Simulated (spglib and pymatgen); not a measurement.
LiCr3O8: monoclinic, a = 8.2541 Å, b = 5.4546 Å, c = 6.1717 Å, α = 90.00°, β = 91.15°, γ = 90.00°.

Task: Compute d for (2 0 -1) and (0 -1 1) and their interplanar angle.

Result: d(2 0 -1) = 3.462 Å, d(0 -1 1) = 4.087 Å, angle between normals 111.1°; both lie in the zone [-1 -2 -2].

Task: Give the spacings of the planes (-1 1 1) and (120) and the angle between them.

Result: d(-1 1 1) = 3.682 Å, d(120) = 2.590 Å, angle between normals 59.7°; both lie in the zone [-2 1 -3].

Task: Compute d for (010) and (130) and their interplanar angle.

Result: d(010) = 5.455 Å, d(130) = 1.776 Å, angle between normals 12.4°; both lie in the zone [0 0 -1].

Structure: Materials Project mp-554940, relaxed with DFT. By spglib and pymatgen, symprec 0.01 Å.
